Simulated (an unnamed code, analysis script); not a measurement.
# Stoner picture of SrCo2As2

Is SrCo2As2 magnetic, nearly magnetic or plainly paramagnetic? E(M) and M(B) tell.

Calculated with the unnamed code; PBE, PAW set soft_2.

Most raw output is cut from this account.

## Step 1: Set-up

Symmetry: I4/mmm, No. 139, tetragonal system. Conventional cell: a = 3.982 Å, b = 3.982 Å, c = 11.449 Å, α = 90.00°, β = 90.00°, γ = 90.00°. Nearest to Sr lie 8 As at 3.29 Å and 8 Co at 3.49 Å. Nearest to Co lie 4 As at 2.30 Å and 4 Co at 2.82 Å and 4 Sr at 3.49 Å. Nearest to As lie 4 Co at 2.30 Å and 4 Sr at 3.29 Å. Farther neighbours are not listed.

The cell comes from the Materials Project, a database of computed structures, and the real compound, where it exists, may take another one.

The cell of this run holds 5 atoms, 2 of them with a starting moment; values «a cell» refer to the cell of the run in question.

## Step 2: Starting state

The work starts on two spin channels, which tell the size of the moments.

File input.yaml:

```yaml
crystal:
  lattice:
    - [-1.9907572976, 1.9907572976, 5.7243631815]
    - [1.9907572976, -1.9907572976, 5.7243631815]
    - [1.9907572976, 1.9907572976, -5.7243631815]
  atoms:
    - { symbol: Sr, position: [0.0, 0.0, 0.0] }
    - { symbol: Co, position: [0.75, 0.25, 0.5], spin: 2.0 }
    - { symbol: Co, position: [0.25, 0.75, 0.5], spin: 2.0 }
    - { symbol: As, position: [0.35135471, 0.35135471, 0.0] }
    - { symbol: As, position: [0.64864529, 0.64864529, 0.0] }
magnetization:
  spin_polarized: true
kpoints:
  mp_grid: { grid: [12, 12, 12] }
hamiltonian:
  xc: pbe
scf:
  occupations: { method: fermi_dirac, width: 0.05 }
  max_iter: 120
  convergence: { dr2_threshold: 1.0e-08 }
output:
  write_density: true
  write_potential: true
  elf: true
  volumetric_format: npy
```

On the command line:

```sh
dft run input.yaml --threads 1 --pin off --max-ram 2560MiB --backend cpu --events-out ev --progress --plain --runs-dir out
```

It took 2.6 min on 1 thread of Arm Neoverse V1, shared host; peak memory 1.1 GiB.

Spin moment in the atom's sphere by atom:

| atom | spin moment in the atom's sphere (μB) |
| --- | --- |
| Sr1 | 0.011 |
| Co2 | 0.552 |
| Co3 | 0.552 |
| As4 | 0.001 |
| As5 | 0.001 |

Tables count atoms from 1; parts of the log count from 0.

The run ends ferromagnetic, with a net moment of 1.13 μB a cell. Only this order was typed.

Spin density in the ac plane of the conventional cell at fractional y = 0.000, with atoms of Sr and Co and As within 0.2 Å of it.

Ten even steps from '_' (0.0 e/Å³) to '@' (1.4 e/Å³), each cell a mean:
```
____________________________
____________________________
____________________________
____________________________
____________________________
__________..**@@--__________
____________--++..__________
____________________________
____________________________
____________________________
____________________________
____________________________
____________________________
____________________________
____________________________
____________________________
____________________________
__________..**@@--__________
____________--++..__________
____________________________
____________________________
____________________________
____________________________
____________________________
```
Columns run along a (4.0 Å), rows up along c (11.4 Å), edges of the conventional cell, whose origin can differ from the input's. Atoms in or near the plane, at fractional coordinates: Sr at (0.00, 0.00), Co at (0.50, 0.75), Co at (0.50, 0.25), As at (0.00, 0.35), As at (0.00, 0.65).

Valence density in the ac plane of the conventional cell at fractional y = 0.000, with atoms of Sr and Co and As within 0.2 Å of it. It is the smooth field of the valence electrons, not physical close to the nuclei.

Values in e/Å³, 24 rows by 14 columns, each cell a mean:
```
 2  2  2  1  0  0  0  0  0  0  0  1  2  2
 1  1  1  0  0  0  0  0  0  0  0  0  1  1
 0  0  0  0  0  0  0  0  0  0  0  0  0  0
 0  0  0  0  0  0  0  0  0  0  0  0  0  0
 0  0  0  0  0  1  3  4  2  1  0  0  0  0
 0  0  0  0  1  6 25 37 16  3  1  0  0  0
 1  1  1  1  1  4 15 22 10  2  1  0  1  1
14  7  2  1  1  1  1  2  1  1  1  1  3 10
25 12  3  1  0  0  0  0  0  0  0  1  5 18
 5  3  1  0  0  0  0  0  0  0  0  1  1  4
 0  0  0  0  0  0  0  0  0  0  0  0  0  0
 0  0  0  0  0  0  0  0  0  0  0  0  0  0
 0  0  0  0  0  0  0  0  0  0  0  0  0  0
 1  1  0  0  0  0  0  0  0  0  0  0  0  1
11  6  2  0  0  0  0  0  0  0  0  1  3  8
27 13  3  1  0  0  0  0  0  0  0  1  6 19
 7  3  1  1  1  1  3  4  2  1  1  1  2  5
 0  0  0  0  1  7 25 37 16  3  1  0  0  0
 0  0  0  0  1  4 15 22 10  2  0  0  0  0
 0  0  0  0  0  1  1  2  1  0  0  0  0  0
 0  0  0  0  0  0  0  0  0  0  0  0  0  0
 0  0  0  0  0  0  0  0  0  0  0  0  0  0
 2  2  1  0  0  0  0  0  0  0  0  1  1  2
 2  3  2  1  0  0  0  0  0  0  0  1  2  2
```
Columns run along a (4.0 Å), rows up along c (11.4 Å), edges of the conventional cell, whose origin can differ from the input's. Atoms in or near the plane, at fractional coordinates: Sr at (0.00, 0.00), Co at (0.50, 0.75), Co at (0.50, 0.25), As at (0.00, 0.35), As at (0.00, 0.65).

ELF in the ac plane of the conventional cell at fractional y = 0.000, with atoms of Sr and Co and As within 0.2 Å of it. It is the smooth field of the valence electrons, not physical close to the nuclei.

Ten even steps from '0' (0.04) to '9' (0.92), each cell a mean:
```
47872000004886
87620011001478
21101122210012
00011111111100
11111234311111
33312599731233
55532478632455
23553222224642
22565322246642
56676422356765
76654211124666
33321000001233
55432100012345
77765311235677
34676422356654
22565321236641
34553234323553
55422599732355
33211478631223
11111122211111
00011222211000
43200122110134
88841000002688
26882000005884
```
Columns run along a (4.0 Å), rows up along c (11.4 Å), edges of the conventional cell, whose origin can differ from the input's. Atoms in or near the plane, at fractional coordinates: Sr at (0.00, 0.00), Co at (0.50, 0.75), Co at (0.50, 0.25), As at (0.00, 0.35), As at (0.00, 0.65).

## Step 3: Mesh refined

Levels at the Fermi energy are partly filled, so moments and energy differences can hang on the k-mesh, and the state is solved again on a denser one.

input.yaml, the sections that differ from step 2:

```yaml
crystal:
  lattice:
    - [-1.9907572976, 1.9907572976, 5.7243631815]
    - [1.9907572976, -1.9907572976, 5.7243631815]
    - [1.9907572976, 1.9907572976, -5.7243631815]
  atoms:
    - { symbol: Sr, position: [0.0, 0.0, 0.0] }
    - { symbol: Co, position: [0.75, 0.25, 0.5], spin: 0.55 }
    - { symbol: Co, position: [0.25, 0.75, 0.5], spin: 0.55 }
    - { symbol: As, position: [0.35135471, 0.35135471, 0.0] }
    - { symbol: As, position: [0.64864529, 0.64864529, 0.0] }
kpoints:
  mp_grid: { grid: [14, 14, 14] }
basis:
  ecutwfc: 420.0
checkpoint:
  read: start
  write: ck
  compress: false
  write_wavefunctions: false
  write_every: 100000
# magnetization, hamiltonian, scf: as in step 2
# output: removed
```

On the command line:

```sh
dft run input.yaml --threads 2 --pin off --max-ram 5120MiB --backend cpu --events-out ev --progress --plain --runs-dir out
```

Wall time 62 s (2 threads); peak memory 1.4 GiB; 2 min of CPU time.

Spin moment in the atom's sphere by atom:

| atom | spin moment in the atom's sphere (μB) |
| --- | --- |
| Sr1 | 0.011 |
| Co2 | 0.561 |
| Co3 | 0.561 |
| As4 | 0.002 |
| As5 | 0.002 |

The run ends ferromagnetic, with a net moment of 1.15 μB a cell, against 1.13 μB on the first mesh.

## Step 4: Without spin

The state without spin is the zero of E(M).

input.yaml, the sections that differ from step 3:

```yaml
crystal:
  lattice:
    - [-1.9907572976, 1.9907572976, 5.7243631815]
    - [1.9907572976, -1.9907572976, 5.7243631815]
    - [1.9907572976, 1.9907572976, -5.7243631815]
  atoms:
    - { symbol: Sr, position: [0.0, 0.0, 0.0] }
    - { symbol: Co, position: [0.75, 0.25, 0.5] }
    - { symbol: Co, position: [0.25, 0.75, 0.5] }
    - { symbol: As, position: [0.35135471, 0.35135471, 0.0] }
    - { symbol: As, position: [0.64864529, 0.64864529, 0.0] }
# kpoints, hamiltonian, scf, basis: as in step 3
# magnetization: removed
# checkpoint: removed
```

On the command line:

```sh
dft run input.yaml --threads 1 --pin off --max-ram 2560MiB --backend cpu --events-out ev --progress --plain --runs-dir out
```

The job ended after 55 s (1 thread; peak memory 0.79 GiB).

The free collinear run lies 68.9 meV below it.

## Step 5: Without spin, levels printed

Edit input.yaml of step 4 so:

```diff
@@ -21 +21,3 @@
   ecutwfc: 420.0
+output:
+  eigenvalues: true
```

Elapsed: 60 s, on 1 thread; peak memory 0.83 GiB.

## Step 6: Total moment fixed at 0.333 μB

Two Fermi levels, one a spin, hold the total moment exactly, which reaches states that a free run would leave.

input.yaml, the sections that differ from step 5:

```yaml
crystal:
  lattice:
    - [-1.9907572976, 1.9907572976, 5.7243631815]
    - [1.9907572976, -1.9907572976, 5.7243631815]
    - [1.9907572976, 1.9907572976, -5.7243631815]
  atoms:
    - { symbol: Sr, position: [0.0, 0.0, 0.0] }
    - { symbol: Co, position: [0.75, 0.25, 0.5], spin: 0.1665 }
    - { symbol: Co, position: [0.25, 0.75, 0.5], spin: 0.1665 }
    - { symbol: As, position: [0.35135471, 0.35135471, 0.0] }
    - { symbol: As, position: [0.64864529, 0.64864529, 0.0] }
magnetization:
  spin_polarized: true
  initial_magnetization: 0.333
  spin_locking: { lock_magnetization: hard }
# kpoints, hamiltonian, scf, basis: as in step 5
# output: removed
```

Wall time 3 min (1 thread); peak memory 1.4 GiB.

The energy is -16.5 meV from the state without spin, and the largest site carries 0.225 μB.

## Step 7: Total moment fixed at 0.667 μB

input.yaml, the sections that differ from step 6:

```yaml
crystal:
  lattice:
    - [-1.9907572976, 1.9907572976, 5.7243631815]
    - [1.9907572976, -1.9907572976, 5.7243631815]
    - [1.9907572976, 1.9907572976, -5.7243631815]
  atoms:
    - { symbol: Sr, position: [0.0, 0.0, 0.0] }
    - { symbol: Co, position: [0.75, 0.25, 0.5], spin: 0.3335 }
    - { symbol: Co, position: [0.25, 0.75, 0.5], spin: 0.3335 }
    - { symbol: As, position: [0.35135471, 0.35135471, 0.0] }
    - { symbol: As, position: [0.64864529, 0.64864529, 0.0] }
magnetization:
  spin_polarized: true
  initial_magnetization: 0.667
  spin_locking: { lock_magnetization: hard }
# kpoints, hamiltonian, scf, basis: as in step 6
```

Elapsed: 3 min, on 1 thread; peak memory 1.3 GiB.

The energy is -46.7 meV from the state without spin, and the largest site carries 0.386 μB.

## Step 8: Total moment fixed at 1.667 μB

input.yaml, the sections that differ from step 7:

```yaml
crystal:
  lattice:
    - [-1.9907572976, 1.9907572976, 5.7243631815]
    - [1.9907572976, -1.9907572976, 5.7243631815]
    - [1.9907572976, 1.9907572976, -5.7243631815]
  atoms:
    - { symbol: Sr, position: [0.0, 0.0, 0.0] }
    - { symbol: Co, position: [0.75, 0.25, 0.5], spin: 0.8335 }
    - { symbol: Co, position: [0.25, 0.75, 0.5], spin: 0.8335 }
    - { symbol: As, position: [0.35135471, 0.35135471, 0.0] }
    - { symbol: As, position: [0.64864529, 0.64864529, 0.0] }
magnetization:
  spin_polarized: true
  initial_magnetization: 1.667
  spin_locking: { lock_magnetization: hard }
# kpoints, hamiltonian, scf, basis: as in step 7
```

It took 2.8 min on 1 thread; peak memory 1.4 GiB.

The energy is -36.0 meV from the state without spin, and the largest site carries 0.736 μB.

## Step 9: Total moment fixed at 3 μB

input.yaml, the sections that differ from step 8:

```yaml
crystal:
  lattice:
    - [-1.9907572976, 1.9907572976, 5.7243631815]
    - [1.9907572976, -1.9907572976, 5.7243631815]
    - [1.9907572976, 1.9907572976, -5.7243631815]
  atoms:
    - { symbol: Sr, position: [0.0, 0.0, 0.0] }
    - { symbol: Co, position: [0.75, 0.25, 0.5], spin: 1.5 }
    - { symbol: Co, position: [0.25, 0.75, 0.5], spin: 1.5 }
    - { symbol: As, position: [0.35135471, 0.35135471, 0.0] }
    - { symbol: As, position: [0.64864529, 0.64864529, 0.0] }
magnetization:
  spin_polarized: true
  initial_magnetization: 3.0
  spin_locking: { lock_magnetization: hard }
# kpoints, hamiltonian, scf, basis: as in step 8
```

Run time: 2.9 min. Hardware: 1 thread; peak memory 1.4 GiB.

The energy is 329 meV from the state without spin, and the largest site carries 1.20 μB.

5 more runs differ from these in the same keys alone and are tabled below.

## Step 10: No field, tight threshold

A field gives a second route to the same curve. A thousand tesla shift each spin by 58 meV, and the threshold is tightened so that small induced moments are resolved.

File input.yaml:

```yaml
crystal:
  lattice:
    - [-1.9907572976, 1.9907572976, 5.7243631815]
    - [1.9907572976, -1.9907572976, 5.7243631815]
    - [1.9907572976, 1.9907572976, -5.7243631815]
  atoms:
    - { symbol: Sr, position: [0.0, 0.0, 0.0] }
    - { symbol: Co, position: [0.75, 0.25, 0.5], spin: 0.56 }
    - { symbol: Co, position: [0.25, 0.75, 0.5], spin: 0.56 }
    - { symbol: As, position: [0.35135471, 0.35135471, 0.0] }
    - { symbol: As, position: [0.64864529, 0.64864529, 0.0] }
magnetization:
  spin_polarized: true
kpoints:
  mp_grid: { grid: [14, 14, 14] }
hamiltonian:
  xc: pbe
scf:
  occupations: { method: fermi_dirac, width: 0.05 }
  max_iter: 120
  convergence: { dr2_threshold: 1.0e-10 }
basis:
  ecutwfc: 420.0
```

Run time: 3.2 min. Hardware: 1 thread; peak memory 1.4 GiB.

The net moment is 1.15 μB a cell.

## Step 11: Field of 1500 T

Edit input.yaml of step 10 so:

```diff
@@ -13,2 +13,3 @@
   spin_polarized: true
+  magnetic_field: 1500.0
 kpoints:
```

Run time: 2.9 min. Hardware: 1 thread; peak memory 1.3 GiB.

The net moment is 1.50 μB a cell.

2 more runs differ from these in the same keys alone and are tabled below.

## Step 12: Another try

A test of how the program answers to a changed input.

File input.yaml:

```yaml
crystal:
  lattice:
    - [-1.9907572976, 1.9907572976, 5.7243631815]
    - [1.9907572976, -1.9907572976, 5.7243631815]
    - [1.9907572976, 1.9907572976, -5.7243631815]
  atoms:
    - { symbol: Sr, position: [0.0, 0.0, 0.0] }
    - { symbol: Co, position: [0.75, 0.25, 0.5], spin: 0.8335 }
    - { symbol: Co, position: [0.25, 0.75, 0.5], spin: 0.8335 }
    - { symbol: As, position: [0.35135471, 0.35135471, 0.0] }
    - { symbol: As, position: [0.64864529, 0.64864529, 0.0] }
magnetization:
  spin_polarized: true
  initial_magnetization: 1.667
  spin_locking: { lock_magnetization: hard }
  spin_spiral: { q: [0.25, 0, 0] }
kpoints:
  mp_grid: { grid: [14, 14, 14] }
hamiltonian:
  xc: pbe
scf:
  occupations: { method: fermi_dirac, width: 0.05 }
  max_iter: 100
  convergence: { dr2_threshold: 1.0e-08 }
basis:
  ecutwfc: 420.0
```

On the command line:

```sh
dft run input.yaml --threads 2 --pin off --max-ram 5120MiB --backend cpu --events-out ev --progress --plain --runs-dir out
```

Elapsed: 0.02 s, on 2 threads; peak memory 0.031 GiB.

The run ended with an error.

The program's message: “Error: inconsistent input (magnetization.spin_spiral, magnetization.noncollinear): requires noncollinear: true — a spiral's moments turn, which one axis of spin cannot hold; set noncollinear: true in …”

The change that led to it: magnetization = {"spin_spiral": {"q": [0.25, 0, 0]}}.

## Step 13: A run with settings changed

Edit input.yaml of step 12 so:

```diff
@@ -15,3 +15,2 @@
   spin_locking: { lock_magnetization: hard }
-  spin_spiral: { q: [0.25, 0, 0] }
 kpoints:
@@ -21,5 +20,6 @@
 scf:
-  occupations: { method: fermi_dirac, width: 0.05 }
-  max_iter: 100
+  occupations: { method: fermi_dirac, width: 0.2 }
+  max_iter: 120
   convergence: { dr2_threshold: 1.0e-08 }
+  algorithm: direct_min
 basis:
```

The job ended after 0.44 s (2 threads; peak memory 0.2 GiB).

Against the run that it repeats: scf.algorithm to "direct_min"; scf.occupations.width to 0.2.

The run ended with an error.

The program's message: “Error: memory limit exceeded: the `scf loop` phase needs 5.85 GiB against the run's memory maximum of 5.00 GiB; largest carriers: free-energy minimisation 4.56 GiB, wavefunctions 0.62 GiB, unmodelled- …”

## Step 14: Analysis

The energy less the state without spin by total moment:

| total moment (μB/cell) | energy less the state without spin (meV/cell) |
| --- | --- |
| 0.00 | 0 |
| 0.33 | -16.5 |
| 0.67 | -46.7 |
| 1.00 | -66.4 |
| 1.33 | -65.1 |
| 1.67 | -36.0 |
| 2.00 | 21.7 |
| 2.33 | 105 |
| 2.67 | 208 |
| 3.00 | 329 |

The field that holds a moment is half the difference of the two Fermi levels over μB.

Table of field that holds the moment by total moment:

| total moment (μB/cell) | field that holds the moment (T) |
| --- | --- |
| 0.33 | -1471 |
| 0.67 | -1435 |
| 1.00 | -538 |
| 1.33 | 746 |
| 1.67 | 2265 |
| 2.00 | 3693 |
| 2.33 | 4868 |
| 2.67 | 5801 |
| 3.00 | 6784 |

Site moments:

| total (μB) | Sr no. 1 (μB) | Co no. 2 (μB) | Co no. 3 (μB) | As no. 4 (μB) | As no. 5 (μB) |
| --- | --- | --- | --- | --- | --- |
| 0.333 | -0.0157 | 0.2245 | 0.2245 | -0.0075 | -0.0075 |
| 0.667 | -0.0118 | 0.3863 | 0.3863 | -0.0072 | -0.0072 |
| 1 | 0.0034 | 0.5084 | 0.5084 | -0.0014 | -0.0014 |
| 1.333 | 0.0205 | 0.6217 | 0.6217 | 0.0059 | 0.0059 |
| 1.667 | 0.0346 | 0.7359 | 0.7359 | 0.015 | 0.015 |
| 2 | 0.0464 | 0.8531 | 0.8531 | 0.0245 | 0.0245 |
| 2.333 | 0.0568 | 0.9721 | 0.9721 | 0.034 | 0.034 |
| 2.667 | 0.0674 | 1.09 | 1.09 | 0.0443 | 0.0443 |
| 3 | 0.0783 | 1.204 | 1.204 | 0.0559 | 0.0559 |

The total moment by field:

| field (T) | total moment (μB/cell) |
| --- | --- |
| 0 | 1.15 |
| 300 | 1.23 |
| 600 | 1.30 |
| 1500 | 1.50 |

Three Landau terms miss the curve as a whole or at its small-moment end, and no Stoner analysis is made here.

## Step 15: Summary of results

```
state of the free run                              : ferromagnetic
net moment of the free run                         : 1.15 μB
energy of the free run from the state without spin : -68.9 meV a cell
lowest of the fixed moments tried                  : M = 1 μB, -66.4 meV
dM/dB between 0 and 300 T                          : 0.253 μB a cell per 1000 T
```

In words: At this level the system is magnetic: the free run keeps 0.561 μB on the largest site. No other order was typed. Semilocal functionals tend to overstate moments this weak, since they lack spin fluctuations. The free run, at 1.15 μB, lies 68.9 meV under the state without spin and so below every fixed moment tried: the minimum falls between two of them. Among the fixed moments, E(M) falls 66.4 meV below the state without spin and is lowest near 1 μB on this grid. The field acts on spins alone. The 13 fixed-moment and field runs took 38 min of wall time, added up. Energies are free energies at a smearing of 0.05 eV, and with partly filled levels differences shift, at times strongly, as the smearing goes to zero.

[Logs and program files are shortened in this print: banners, set-up blocks, solver, clock and traceback lines can be left out without a mark of their own.]

[Logs are printed without paths, hosts, clocks, repeated set-up lines and the standing remarks that a program may print on its own settings, such as how far it seeks lower states.]

[Hosts, paths, dates, database ids (printed as entryN), source tags and the programs' standing remarks are cut or masked in the printed files.]
